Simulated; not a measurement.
## SbAs (honeycomb monolayer): converging the G0W0 gap

Wanted: a G0W0 gap for SbAs (honeycomb monolayer) that is converged in bands and cutoff, or an estimate of the limit.

Main program and level: unnamed code; G0W0 on PBE, plane waves, PAW; PAW set soft_1.

## (1) Starting point

The cell holds 2 atoms: 1 As and 1 Sb. Cell: a = 3.831 Å, b = 3.831 Å, c = 26.200 Å, α = 90.0°, β = 90.0°, γ = 120.0°. Vacuum lies along c.

Coordinates:

```cif
data_structure
_symmetry_space_group_name_H-M 'P 1'
_symmetry_Int_Tables_number 1
_cell_length_a 3.8314
_cell_length_b 3.8314
_cell_length_c 26.2000
_cell_angle_alpha 90.000
_cell_angle_beta 90.000
_cell_angle_gamma 120.000
_cell_volume 333.07
loop_
_atom_site_label
_atom_site_type_symbol
_atom_site_fract_x
_atom_site_fract_y
_atom_site_fract_z
_atom_site_occupancy
As1 As 0.33333 0.66667 0.52891 1
Sb2 Sb 0.66667 0.33333 0.47109 1
```

The structure was relaxed with PBE-D3(BJ). The runs that relaxed it are not among those shown. Spin-orbit coupling is left out unless a step names it. The Coulomb interaction is cut off across the vacuum.

## (2) 198 empty bands, screening to 41 eV

Now the one-shot GW correction: screening in the RPA, then the self-energy of the levels asked for. This step takes PAW set soft_1 files.

input.yaml reads:

```yaml
crystal:
  lattice:
    - [3.8313660593, 0.0, 0.0]
    - [-1.9156830297, 3.3180603386, 0.0]
    - [0.0, 0.0, 26.2]
  atoms:
    - { symbol: As, position: [0.3333333333, 0.6666666667, 0.528909229] }
    - { symbol: Sb, position: [0.6666666667, 0.3333333333, 0.471090771] }
  periodic: [true, true, false]
kpoints:
  mp_grid: { grid: [6, 6, 1] }
hamiltonian:
  xc: pbe
  pseudopotentials: { kind: paw, paw: { folder: soft_1 } }
scf:
  occupations: { method: fixed }
gw:
  n_empty_bands: 198
  ecut_chi: 41
  qp_bands: [v2, c2]
  qp_kpoints: band_edges
  screening: { model: contour_deformation }
```

Started as:

```sh
dft run input.yaml --threads 4 --pin off --max-ram 17510MiB --backend cpu --events-out ev --progress --plain --runs-dir out
```

Numbers of over 12 decimals in the logs are rounded to 6 here.

Output:

```text
Engine: dft, aarch64-unknown-linux-gnu
Pseudopotentials: kind: paw
Pseudopotential: As, paw, valence charge 15, recommended cutoff 420 eV (normal), soft_1/As.paw
Pseudopotential: Sb, paw, valence charge 15, recommended cutoff 420 eV (normal), soft_1/Sb.paw
Functional definition: PBE
  parameter kappa = 0.804
  parameter beta = 0.066725
  exchange = pbe_x(kappa = kappa, mu = beta*pi^2/3)
  correlation = pbe_c(beta = beta)
Crystal: 2 atoms, lattice volume = 333.073 Å³
Basis set: ecut = 420 eV, 6519 PW (Γ)
Bands: 19, of which v1, the nominal top of the filled ones, is band 15 counted from 1 (14 counted from 0)
Symmetry: 6 space group operations
Space group: P3m1 (ITA 156), of the structure as read, at distance tolerance 6.9e-5 Å
k-points: 7 of 36 (time reversal used)
Non-local potential: As, projectors of the file, l = 0: 2, l = 1: 2, l = 2: 3, l = 3: 1
Non-local potential: Sb, projectors of the file, l = 0: 2, l = 1: 2, l = 2: 2, l = 3: 1
PAW form: soft (Blöchl's): semilocal exchange-correlation on the pseudo side does not see the compensation charge
PAW one-centre angular grid: As, 590 points (default); XC on 64 Gauss nodes
PAW one-centre angular grid: Sb, 590 points (default); XC on 64 Gauss nodes
Initial density: superposition of atomic densities (neutral atoms: chi_scale 0, normalization atom)
Initial wavefunctions: pseudopotential atomic-orbital guess
Functional: x = pbe(κ = 0.804, μ = 0.219515), c = pbe(β = 0.066725)
iter 1 solved again at ethr=2.58e-3 eV; its pass at ethr=3.10e-3 eV (dr2=7.74e-1 eV) is discarded
SCF iter   1: F=—  HF=-11340.718899 eV  |F-HF|=—  |Δ(HF+E_count)|=         —  Δρ=1.05e-2  dr2=7.76e-1  ethr=2.58e-3  ⟨swp⟩=1.6  Hψ=864  notcnv=0  defer=9
preconditioner: auto → none  [insulator: Δε(μ)=1.636 eV  Ē_g=8.840 eV  n_scr=14 (ndim 8)  ℏωp=6.4 eV  f_vac=0.772  ε∞_Penn≈1.5]
SCF iter   2: F=—  HF=-11341.150903 eV  |F-HF|=—  |Δ(HF+E_count)|=   4.32e-1  Δρ=1.17e-2  dr2=5.00e0  ethr=2.58e-3  ⟨swp⟩=4.7  Hψ=440  notcnv=0  defer=10  recentre
SCF iter   3: F=—  HF=-11340.648708 eV  |F-HF|=—  |Δ(HF+E_count)|=   5.02e-1  Δρ=7.25e-3  dr2=3.63e-1  ethr=2.58e-3  ⟨swp⟩=4.3  Hψ=288  notcnv=0  defer=12
SCF iter   4: F=—  HF=-11340.610725 eV  |F-HF|=—  |Δ(HF+E_count)|=   3.80e-2  Δρ=4.25e-3  dr2=5.10e-2  ethr=1.21e-3  ⟨swp⟩=2.4  Hψ=212  notcnv=0  defer=13
SCF iter   5: F=—  HF=-11340.607117 eV  |F-HF|=—  |Δ(HF+E_count)|=   3.61e-3  Δρ=7.11e-4  dr2=5.65e-3  ethr=1.70e-4  ⟨swp⟩=3.3  Hψ=209  notcnv=0  defer=13
SCF iter   6: F=—  HF=-11340.606506 eV  |F-HF|=—  |Δ(HF+E_count)|=   6.11e-4  Δρ=3.47e-4  dr2=1.50e-4  ethr=1.88e-5  ⟨swp⟩=3.3  Hψ=210  notcnv=0  defer=13
SCF iter   7: F=—  HF=-11340.606527 eV  |F-HF|=—  |Δ(HF+E_count)|=   2.10e-5  Δρ=1.28e-4  dr2=6.12e-5  ethr=4.99e-7  ⟨swp⟩=3.7  Hψ=287  notcnv=0  defer=13
SCF iter   8: F=—  HF=-11340.606527 eV  |F-HF|=—  |Δ(HF+E_count)|=   6.11e-7  Δρ=1.50e-5  dr2=1.97e-6  ethr=2.04e-7  ⟨swp⟩=2.6  Hψ=164  notcnv=0  defer=13
SCF iter   9: F=—  HF=-11340.606527 eV  |F-HF|=—  |Δ(HF+E_count)|=   2.42e-7  Δρ=5.83e-6  dr2=1.17e-7  ethr=6.56e-9  ⟨swp⟩=3.6  Hψ=231  notcnv=0  defer=13
SCF iter  10: F=-11340.606527 eV  HF=-11340.606527 eV  |F-HF|=5.77e-9  |Δ(HF+E_count)|=   1.33e-8  Δρ=8.51e-7  dr2=7.42e-9  ethr=3.33e-10  ⟨swp⟩=13.0  Hψ=803  notcnv=0
SCF 1 converged in 10 iterations: F = -11340.606527 eV  dr2 = 7.42e-9
  greatest PAW one-centre occupation: 0.999 electrons in one spin orbital (limit 2), on the As atom at site 0 (counted from 0), in its partial waves of l = 2
NSCF: frozen V_eff on 7 k-points
G₀W₀ screening: q 1/7
[... further progress lines ...]
SCF converged after 10 iterations
Free energy (F): -11340.606527 eV
Harris-Foulkes:  -11340.606527 eV  (|F-HF|=5.77e-9)
Internal energy: -11340.606527 eV  (E = F + TS)
E sigma→0 (E₀):  -11340.606527 eV
Fermi energy:    -5.057842 eV
--- Per-component energies (eV) ---
  E_band       = -835.023653
  E_kinetic    = 258.527172
  E_local      = -39003.332222  (includes V_loc(G=0)·N_el)
  E_nonlocal   = -3.345288
  E_hartree    = 19272.578421
  E_xc         = -168.159977
  E_vxc        = -162.889028  (∫ρ·V_xc dr)
  E_paw        = -6556.930333  (= ΣΔE_a)
  E_vpaw       = -469.144727  (= ΣTr[D̂ρ^β])
  E_aug_tail   = 0.000133  (compensation charges beyond the density's cutoff)
  E_ewald      = 14860.055569
  E_smearing   = -0.000000  (= −TS)
  E_closure    = -0.000000  (closes the sum)
  Σ components = -11340.606527   (vs F -11340.606527, Δ=0.00e0)
--- Band table (eV; the first three rows and the last of 7) ---
  k-point 0: bands = [... 11 lower, -11.8507, -5.7224, -5.0578, -5.0578, -3.2518, -1.7285, -1.7285, -0.6149]
  k-point 1: bands = [... 11 lower, -11.8320, -7.0312, -5.6435, -5.5938, -2.9604, -1.4015 (-1.4015°), -1.2285, -0.1784]
  k-point 2: bands = [... 11 lower, -12.3681, -8.4075, -6.4392, -5.8851, -3.6288, -1.5959, -0.9472, 0.6606]
  k-point 6: bands = [... 11 lower, -13.5408, -9.0105, -7.1590, -6.7951, -3.4075, -1.3628, -0.6556, 2.2658]
  ° read free of the cell's end (the report's vacuum.weakly_bound_levels)
--- G₀W₀: contour deformation, 6 samples at zero and on the imaginary axis and 2 off it, 36 q-points, 198 empty bands' worth ---
  eigenvalues of the whole cell's RPA ε∞ on this k-mesh (on a slab, of 1 + 4πα/V) = 1.1533, 4.1412, 4.1412; static W/v taken at q = 0 is 0.467398
  gw.qp_kpoints: band_edges: 6 of 7 stored k-points solved, in 1 pass; an edge of the gap read off the rows below is read off those points alone
    valence top: of the k-points left out ik 5 came nearest to being solved in a further pass, in band 15 (counted from 1, as in the quasiparticle table): it holds the edge there only if its correction is more favourable than any solved in that band by at least 1.203 eV; those differ by 0.281 eV
    conduction bottom: of the k-points left out ik 5 came nearest to being solved in a further pass, in band 16 (counted from 1, as in the quasiparticle table): it holds the edge there only if its correction is more favourable than any solved in that band by at least 0.783 eV; those differ by 0.250 eV
    ik  band        ε_KS         Σx   Σc(E_QP)       V_xc       Z   E_QP_lin       E_QP  E_QP is
     0    14     -5.0578   -15.6640     1.1030   -14.4369  0.7276    -5.1823    -5.1819  root
     0    15     -5.0578   -15.6640     1.1030   -14.4369  0.7276    -5.1823    -5.1819  root
     0    16     -3.2518    -9.1342    -3.1157   -12.9780  0.7445    -2.5032    -2.5237  root
     0    17     -1.7285    -9.2681    -3.5426   -13.5580  0.7028    -0.9552    -0.9811  root
     1    14     -5.6435   -15.4731     1.2805   -14.0145  0.7219    -5.8226    -5.8216  root
     1    15     -5.5938   -13.5110     1.4409   -11.6647  0.7117    -6.0058    -5.9992  root
     1    16     -2.9604    -8.6892    -3.0947   -12.4339  0.7321    -2.2929    -2.3104  root
     1    17     -1.4015    -8.0124    -3.3597   -12.0351  0.7210    -0.7234    -0.7385  root
     2    14     -6.4392   -15.4785     1.6240   -13.6115  0.7104    -6.6845    -6.6823  root
     2    15     -5.8851   -14.5362     1.4656   -12.7569  0.7085    -6.2028    -6.1988  root
     2    16     -3.6288    -7.9176    -2.8023   -11.2237  0.7377    -3.1163    -3.1251  root
     2    17     -1.5959    -7.0128    -3.5330   -11.0718  0.7126    -1.0593    -1.0700  root
     3    14     -6.7480   -15.5098     1.7658   -13.4807  0.7054    -7.0145    -7.0112  root
     3    15     -6.6038   -14.3191     1.7157   -12.2395  0.6940    -6.9753    -6.9676  root
     3    16     -3.3089    -8.2133    -3.0213   -11.7764  0.7328    -2.7561    -2.7671  root
     3    17     -2.2305    -7.0959    -3.1595   -10.7490  0.7243    -1.7263    -1.7369  root
     4    14     -7.0795   -14.9536     1.7207   -12.9502  0.6999    -7.3660    -7.3622  root
     4    15     -5.5704   -14.3099     1.4191   -12.5603  0.7128    -5.9051    -5.9010  root
     4    16     -2.6141    -8.1484    -3.0184   -11.7468  0.7260    -2.0202    -2.0340  root
     4    17     -1.8808    -8.3948    -3.4613   -12.5248  0.7101    -1.1913    -1.2121  root
     6    14     -7.1590   -15.0947     2.0863   -12.7071  0.6717    -7.4664    -7.4603  root
     6    15     -6.7951   -14.8755     1.8582   -12.6624  0.6933    -7.1552    -7.1499  root
     6    16     -3.4075    -7.3283    -2.9023   -10.7092  0.7314    -2.9206    -2.9288  root
     6    17     -1.3628    -7.3279    -3.6118   -11.5041  0.6916    -0.7936    -0.7984  root
```

Elapsed: 41 s, on 4 threads of Arm Neoverse V2, shared host; peak memory 1.8 GiB.

Reading the cycles: dr2 is the Hartree energy of the density residual (eV), the measure of convergence; HF is the Harris–Foulkes estimate of the energy, which meets the free energy F at convergence.

This step gave:

* bands summed: 213
* plane waves in the screening matrix: 171
* q-points in the mesh: 36
* G0W0 gap on the mesh: 2.057 eV
* k of the valence top: 0, 0, 0
* k of the conduction bottom: 0, 0.3333, 0
* starting gap on the mesh: 1.429 eV
* Z at the valence top: 0.7276
* Z at the conduction bottom: 0.7377
* least direct G0W0 gap on the computed points: 2.658 eV

The gap on the mesh goes from 1.43 eV to 2.06 eV, a correction of +0.63 eV. Between the two edge states, bare exchange in place of the xc potential would open the gap by 4.53 eV, and correlation takes back 3.91 eV.

## (3) 491 empty bands, screening to 75 eV

Bands and screening cutoff are moved together, since each hides the error of the other.

input.yaml, as its differences from that of step 2:

```diff
@@ -16,5 +16,6 @@
   occupations: { method: fixed }
+  convergence: { dr2_threshold: 1.0e-10 }
 gw:
-  n_empty_bands: 198
-  ecut_chi: 41
+  n_empty_bands: 491
+  ecut_chi: 75.0
   qp_bands: [v2, c2]
```

Output:

```text
[...]
Crystal: 2 atoms, lattice volume = 333.073 Å³
Basis set: ecut = 420 eV, 6519 PW (Γ)
Bands: 19, of which v1, the nominal top of the filled ones, is band 15 counted from 1 (14 counted from 0)
[... 1 set-up line left out ...]
[...]
k-points: 7 of 36 (time reversal used)
[...]
SCF iter  12: F=-11340.606527 eV  HF=-11340.606527 eV  |F-HF|=1.82e-11  |Δ(HF+E_count)|=  1.73e-10  Δρ=5.10e-8  dr2=1.10e-11  ethr=1.00e-12  ⟨swp⟩=13.0  Hψ=844  notcnv=0
SCF 1 converged in 12 iterations: F = -11340.606527 eV  dr2 = 1.10e-11
[...]
NSCF: frozen V_eff on 7 k-points
G₀W₀ screening: q 1/7
[... further progress lines ...]
SCF converged after 12 iterations
Free energy (F): -11340.606527 eV
[...]
Internal energy: -11340.606527 eV  (E = F + TS)
E sigma→0 (E₀):  -11340.606527 eV
Fermi energy:    -5.057923 eV
[...]
--- Band table (eV; the first three rows and the last of 7) ---
  k-point 0: bands = [... 11 lower, -11.8507, -5.7224, -5.0579, -5.0579, -3.2519, -1.7286, -1.7286, -0.6150]
  k-point 1: bands = [... 11 lower, -11.8321, -7.0313, -5.6436, -5.5938, -2.9604, -1.4016 (-1.4015°), -1.2286, -0.1785]
  k-point 2: bands = [... 11 lower, -12.3682, -8.4076, -6.4393, -5.8852, -3.6289, -1.5960, -0.9473, 0.6606]
  k-point 6: bands = [... 11 lower, -13.5409, -9.0105, -7.1591, -6.7952, -3.4075, -1.3629, -0.6556, 2.2658]
  ° read free of the cell's end (the report's vacuum.weakly_bound_levels)
[...]
bands read: the sum over 506 bands ends inside a degenerate multiplet in 1 slot, whose members it reads at an even weight; the widest, k=0: bands 506 to 507 (counted from 1) at 1/2 each
[...]
0    14     -5.0579   -15.6640     0.7529   -14.4369  0.7238    -5.5393    -5.5320  root
     0    15     -5.0579   -15.6640     0.7529   -14.4369  0.7238    -5.5393    -5.5320  root
     0    16     -3.2519    -9.1342    -3.3513   -12.9780  0.7430    -2.7511    -2.7594  root
     0    17     -1.7286    -9.2681    -3.8071   -13.5580  0.7034    -1.2326    -1.2457  root
     1    14     -5.6436   -15.4731     0.9533   -14.0145  0.7188    -6.1580    -6.1488  root
     1    15     -5.5938   -13.5111     1.1976   -11.6647  0.7095    -6.2607    -6.2426  root
     1    16     -2.9604    -8.6892    -3.3189   -12.4339  0.7307    -2.5281    -2.5347  root
     1    17     -1.4016    -8.0124    -3.5915   -12.0351  0.7207    -0.9648    -0.9703  root
[...]
6    14     -7.1591   -15.0947     1.8473   -12.7071  0.6648    -7.7190    -7.6993  root
     6    15     -6.7952   -14.8755     1.5968   -12.6624  0.6933    -7.4325    -7.4115  root
     6    16     -3.4075    -7.3283    -3.0667   -10.7092  0.7306    -3.0900    -3.0933  root
     6    17     -1.3629    -7.3279    -3.8091   -11.5041  0.6941    -0.9931    -0.9958  root
```

Wall time 3.9 min (4 threads); peak memory 5 GiB.

Numbers from this step:

```yaml
bands_summed: 506
plane_waves_in_the_screening_matrix: 499
q_points_in_the_mesh: 36
g0w0_gap_on_the_mesh: 2.223 eV
k_of_the_valence_top: 0, 0, 0
k_of_the_conduction_bottom: 0, 0.3333, 0
starting_gap_on_the_mesh: 1.429 eV
z_at_the_valence_top: 0.7238
z_at_the_conduction_bottom: 0.7367
least_direct_g0w0_gap_on_the_computed_points: 2.773 eV
```

Against the run with 6×6×1 mesh, 198 empty bands, screening to 41 eV, PAW set soft_1 files, the gap moves by +0.17 eV.

## (4) The runs together

Times are wall times on 4 threads of Arm Neoverse V2, shared host, good to a factor of about two.

```csv
mesh,files,frequency,bands summed,cutoff (eV),start (eV),G0W0 (eV),time,host memory (GiB)
6×6×1,PAW set soft_1,contour deformation,213,41,1.429,2.057,41 s,1.8
6×6×1,PAW set soft_1,contour deformation,506,75,1.429,2.223,3.9 min,5.0
```

How the two edges are built up, in eV (the quasiparticle level is the starting level plus Σx plus Σc less Vxc):

```csv
run,edge,start,Σx,Σc,Vxc,Z,QP
213 bands,valence top,-5.06,-15.66,1.10,-14.44,0.73,-5.18
213 bands,conduction bottom,-3.63,-7.92,-2.80,-11.22,0.74,-3.13
506 bands,valence top,-5.06,-15.66,0.75,-14.44,0.72,-5.53
506 bands,conduction bottom,-3.63,-7.92,-2.99,-11.22,0.74,-3.31
```

## (5) What came out

- 213 bands, 41 eV: 2.057 eV
- 506 bands, 75 eV: 2.223 eV
- estimated limit in bands and cutoff: 2.34 eV
- mesh and start: 6×6×1, PBE

In words: A line in one over the bands through the two rungs gives 2.34 eV, +0.12 eV from the top rung; with two points alone it is an unchecked estimate. The rungs stand 0.29 eV (213 bands) and 0.12 eV (506 bands) from it. From 213 to 506 bands the gap moves by +0.17 eV while the time grows 5.7-fold. Σc changes by −0.35 eV at the valence top and −0.18 eV at the conduction bottom, so both edges matter. The mesh in the plane is coarse for a sheet; gap and any exciton binding can still move on denser ones. The many-body steps are scalar-relativistic: spin-orbit coupling is not in them.

[Paths, hosts, dates, memory and timing lines, banners, echoed tables and standing remarks are left out of the program output.]

[Logs are printed without paths, hosts, clocks, repeated set-up lines and the standing remarks that a program may print on its own settings, such as how far it seeks lower states.]

[Runs of the session that timed out or met a known fault of the program may be left out.]

[Cells called generated may have been cut or substituted from an entry of the Crystallography Open Database or the Materials Project.]

[Hosts, paths, dates, database ids (printed as entryN), source tags and the programs' standing remarks are cut or masked in the printed files.]
